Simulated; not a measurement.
**A self-consistent single point of Si₂Mo (I4/mmm, 3 atoms in the cell) with the unnamed code**

Method of the run: PBE, PAW files (plane waves; the unnamed code).

Input as run:

Input for the unnamed code:
```yaml
# Si2Mo
crystal:
  lattice:
    - [-1.577457, 1.577457, 3.847910]
    - [1.577457, -1.577457, 3.847910]
    - [1.577457, 1.577457, -3.847910]
  atoms:
    - { symbol: Si, position_ang: [0.000000, -0.000000, 5.114411] }
    - { symbol: Si, position_ang: [0.000000, -0.000000, 2.581409] }
    - { symbol: Mo, position_ang: [0.000000, 0.000000, 0.000000] }
basis:
  ecutwfc: 420.0
kpoints:
  mp_grid: { grid: [10, 10, 10] }
hamiltonian:
  xc: pbe
  pseudopotentials: { paw: { folder: ./paw }, kind: paw }
scf:
  occupations: { method: cold, width: 0.2 }
output:
  forces: true
  eigenvalues: true
  stress: true
```

Output (repeated stretches shortened):

```
Pseudopotentials: kind: paw
Pseudopotential: Si, paw, valence charge 4
Pseudopotential: Mo, paw, valence charge 14
Crystal: 3 atoms, lattice volume = 38.300 Å³
Basis set: ecut = 420 eV, 761 PW (Γ), exchange–correlation on 60×60×60 points (8 copies of the dense FFT grid, shifted against one another)
Bands: 15, of which v1, the nominal top of the filled ones, is band 11 counted from 1 (10 counted from 0)
Symmetry: 16 space group operations
Space group: I4/mmm (ITA 139), of the structure as read, at distance tolerance 3.4e-5 Å
k-points: 102 of 1000
Initial density: superposition of atomic densities (chi_scale 0.1, normalization cell, long waves kept (reshape's long-wave potential 0.00 eV rms))
Initial wavefunctions: pseudopotential atomic-orbital guess
Eigensolver: davidson
Functional: x = pbe(κ = 0.804, μ = 0.2195149727645171), c = pbe(β = 0.06672455060314922)
SCF iter   1: F=—  HF=-6230.191676 eV  |F-HF|=—  |Δ(HF+E_count)|=         —  Δρ=9.21e-2  dr2=4.76e0  ethr=3.10e-3  ⟨swp⟩=5.4  Hψ=8848  notcnv=0
all-band conjugate gradients solve this SCF's bands
preconditioner: auto → Kerker (q_TF=auto, 2.487 Å⁻¹)
SCF iter   2: F=—  HF=-6229.107645 eV  |F-HF|=—  |Δ(HF+E_count)|=    1.08e0  S|Δr|=    0.00e0  Δρ=3.24e-2  dr2=2.96e-1  ethr=3.10e-3  ⟨swp⟩=2.2  Hψ=3791  notcnv=0  defer=2
SCF iter   3: F=—  HF=-6229.060992 eV  |F-HF|=—  |Δ(HF+E_count)|=   4.67e-2  S|Δr|=    0.00e0  Δρ=1.49e-2  dr2=5.91e-2  ethr=1.35e-3  ⟨swp⟩=2.1  Hψ=2219  notcnv=0  defer=2
SCF iter   4: F=—  HF=-6229.052046 eV  |F-HF|=—  |Δ(HF+E_count)|=   8.95e-3  S|Δr|=    0.00e0  Δρ=2.43e-3  dr2=2.34e-3  ethr=2.68e-4  ⟨swp⟩=2.5  Hψ=2234  notcnv=0  defer=2
SCF iter   5: F=—  HF=-6229.051476 eV  |F-HF|=—  |Δ(HF+E_count)|=   5.70e-4  S|Δr|=    0.00e0  Δρ=2.93e-4  dr2=5.41e-5  ethr=1.06e-5  ⟨swp⟩=2.8  Hψ=2488  notcnv=0  defer=2
SCF iter   6: F=—  HF=-6229.051470 eV  |F-HF|=—  |Δ(HF+E_count)|=   6.04e-6  S|Δr|=    0.00e0  Δρ=3.91e-5  dr2=8.67e-7  ethr=2.46e-7  ⟨swp⟩=2.2  Hψ=1962  notcnv=0  defer=2
SCF iter   7: F=-6229.051470 eV  HF=-6229.051470 eV  |F-HF|=1.83e-9  |Δ(HF+E_count)|=   1.23e-7  S|Δr|=    0.00e0  Δρ=5.14e-6  dr2=8.72e-9  ethr=4.55e-10  ⟨swp⟩=6.3  Hψ=7460  notcnv=0
SCF 1 converged in 7 iterations: F = -6229.051470 eV  dr2 = 8.72e-9
SCF converged after 7 iterations
Stability not checked (fill_not_monotonic)
Free energy (F): -6229.051470 eV
Harris-Foulkes:  -6229.051470 eV  (|F-HF|=1.83e-9)
Internal energy: -6229.052012 eV  (E = F + TS)
E sigma→0 (E₀):  -6229.051651 eV
Entropy (-TS):   0.000542 eV (0.181 meV/atom)
Fermi energy:    16.837031 eV
--- Per-component energies (eV) ---
  E_band       = -28.455281
  E_kinetic    = 517.208502
  E_local      = -1095.621463  (includes V_loc(G=0)·N_el)
  E_nonlocal   = 193.239764
  E_hartree    = 421.913249
  E_xc         = -295.231934
  E_vxc        = -323.518172  (∫ρ·V_xc dr)
  E_paw        = -4235.517220  (= ΣΔE_a)
  E_vpaw       = -163.589292  (= ΣTr[D̂ρ^β])
  E_aug_tail   = 0.000136  (compensation charges beyond the density's cutoff)
  E_ewald      = -1735.043046
  E_smearing   = 0.000542  (= −TS)
  E_closure    = 0.000000  (closes the sum)
  Σ components = -6229.051470   (vs F -6229.051470, Δ=0.00e0)
--- Forces (eV/Å), atoms counted from 1 ---
  atom   1  Si     0.00000000     0.00000000     0.19589347
  atom   2  Si     0.00000000     0.00000000    -0.19589347
  atom   3  Mo     0.00000000     0.00000000     0.00000000
  max |Σ_I F_I| component: 5.55e-17 eV/Å
--- Stress (GPa, compression-positive) ---
       13.723495       0.000000      -0.000000
        0.000000      13.723495       0.000000
        0.000000       0.000000      17.056843
  P = ⅓ Tr σ = 14.8346 GPa (148.346 kbar)
  The stress holds the Pulay correction. Without it, at fixed plane waves, as pw.x and ABINIT print it: P = 14.8083 GPa
--- Band table (eV; the first three rows and the last of 102) ---
  k-point 0: bands = ["-43.7606", "-17.9409", "-17.8441", "-17.8441", "3.0938", "10.1841", "13.6020", "13.6121", "14.1237", "14.1237", "17.2514", "19.9274", "20.3525", "20.5042", "20.5042"]
  k-point 1: bands = ["-43.7563", "-17.9351", "-17.8730", "-17.8686", "3.4152", "10.4653", "12.6404", "13.3665", "13.7048", "15.1739", "16.1245", "19.6175", "20.3524", "20.5354", "20.6656"]
  k-point 2: bands = ["-43.7450", "-17.9444", "-17.9326", "-17.9203", "4.3276", "11.0399", "11.8509", "12.0173", "14.0348", "14.3704", "15.5770", "19.5999", "20.4526", "20.8358", "20.8535"]
  k-point 101: bands = ["-43.7598", "-17.9732", "-17.8464", "-17.8464", "5.1200", "6.4818", "13.0820", "14.5832", "16.2771", "16.2771", "16.4038", "16.4038", "17.4028", "21.9232", "22.6211"]
```

The run converged in 7 iterations.

The starting cell comes from a database of computed structures (which also holds hypothetical and non-ambient phases and stackings), without a prior relaxation at this level. Its lattice was rescaled by a random factor within 2.5 % of one. Spin polarisation is off. With a pressure of about 15 GPa the cell is away from its equilibrium volume at this level. The unnamed code's pressure includes its estimate of the finite-basis (Pulay) stress.
